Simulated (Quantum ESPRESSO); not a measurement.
A self-consistent single point of a (100) slab of GaN (cut from a parent of space group no. 216; 12 atoms in the cell) with Quantum ESPRESSO.

Method of the run: PBE, GBRV 1.5 ultrasoft (PBE) pseudopotentials (plane waves; Quantum ESPRESSO).

```yaml
crystal:
  lattice:
    - [3.18693, 0.00000, 0.00000]
    - [0.00000, 3.18693, 0.00000]
    - [0.00000, 0.00000, 26.39420]
  atoms:
    - { symbol: Ga, position: [0.00000, 0.00000, 0.39328] }
    - { symbol: Ga, position: [0.50000, 0.50000, 0.30790] }
    - { symbol: Ga, position: [0.00000, 0.00000, 0.56403] }
    - { symbol: Ga, position: [0.50000, 0.50000, 0.47865] }
    - { symbol: Ga, position: [0.00000, 0.00000, 0.73479] }
    - { symbol: Ga, position: [0.50000, 0.50000, 0.64941] }
    - { symbol: N, position: [0.00000, 0.50000, 0.26521] }
    - { symbol: N, position: [0.50000, 0.00000, 0.35059] }
    - { symbol: N, position: [0.00000, 0.50000, 0.43597] }
    - { symbol: N, position: [0.50000, 0.00000, 0.52135] }
    - { symbol: N, position: [0.00000, 0.50000, 0.60672] }
    - { symbol: N, position: [0.50000, 0.00000, 0.69210] }
```

Reference input (self-consistent single point, DFT, PBE, plane waves, GBRV 1.5 ultrasoft (PBE) pseudopotentials): ecutwfc = 50 Ry; ecutrho = 250 Ry; occupations = smearing; smearing = fermi-dirac; degauss = 0.0073499 Ry; mixing_mode = local-TF; potentials = {Ga: ga_pbe_v1.4.uspp.F.UPF, N: n_pbe_v1.2.uspp.F.UPF}; K_POINTS = automatic 7 7 1 0 0 0; conv_thr = 1e-10 Ry; mixing_beta = 0.5. This run's input differs from it in these lines:

```diff
@@ -43,3 +43,3 @@
 K_POINTS {automatic}
-7 7 1  0 0 0
+12 12 1  0 0 0
```

Output (repeated stretches shortened):

```
     Self-consistent Calculation

     iteration #  1     ecut=    50.00 Ry     beta= 0.50

     negative rho (up, down):  1.283E-01 0.000E+00

     total energy              =   -2589.15103928 Ry
     estimated scf accuracy    <     385.32498812 Ry

     iteration #  2     ecut=    50.00 Ry     beta= 0.50

     negative rho (up, down):  9.527E-02 0.000E+00

     total energy              =   -2613.04923270 Ry
     estimated scf accuracy    <       9.07656246 Ry

     iteration #  3     ecut=    50.00 Ry     beta= 0.50

     negative rho (up, down):  7.450E-02 0.000E+00

     total energy              =   -2612.99331050 Ry
     estimated scf accuracy    <       1.88213739 Ry

   [... 18 blocks of this kind left out ...]

     iteration # 22     ecut=    50.00 Ry     beta= 0.50

     negative rho (up, down):  4.468E-04 0.000E+00

     total energy              =   -2612.90352236 Ry
     estimated scf accuracy    <          5.3E-10 Ry

     iteration # 23     ecut=    50.00 Ry     beta= 0.50

     negative rho (up, down):  4.463E-04 0.000E+00
     End of self-consistent calculation

     the Fermi energy is     2.6921 ev

!    total energy              =   -2612.90352236 Ry
     estimated scf accuracy    <          6.2E-11 Ry
     smearing contrib. (-TS)   =      -0.01137034 Ry
     internal energy E=F+TS    =   -2612.89215202 Ry

     convergence has been achieved in  23 iterations

     negative rho (up, down):  4.463E-04 0.000E+00

     Forces acting on atoms (cartesian axes, Ry/au):

     atom    1 type  1   force =     0.00000000    0.00000000   -0.01569747
     atom    2 type  1   force =     0.00000000    0.00000000   -0.07071416
     atom    3 type  1   force =     0.00000000    0.00000000   -0.00767934
     atom    4 type  1   force =     0.00000000    0.00000000   -0.00885378
     atom    5 type  1   force =     0.00000000    0.00000000    0.03953002
   [... lines left out ...]
     Total force =     0.099847     Total SCF correction =     0.000057
   [... lines left out ...]

     negative rho (up, down):  4.463E-04 0.000E+00
          total   stress  (Ry/bohr**3)                   (kbar)     P=       19.69
   0.00017615   0.00000000   0.00000000           25.91        0.00        0.00
   0.00000000   0.00007847   0.00000000            0.00       11.54        0.00
   0.00000000   0.00000000   0.00014701            0.00        0.00       21.63

   JOB DONE.
```

The run converged in 23 iterations. Against the reference run the free energy hardly moves (within 1 meV/atom) and the largest force goes from 1.788 to 1.818 eV/Å.

The starting cell comes from a database of computed structures (which also holds hypothetical and non-ambient phases and stackings), without a prior relaxation at this level. The slab is cut from that crystal, and its faces are unrelaxed. Spin polarisation is off, though cut faces can carry moments; the slab shows no gap. The two faces of this cut differ, and no dipole correction was used. Forces in this geometry exceed 1 eV/Å.

Cost on one core of a shared machine: roughly 10 min.
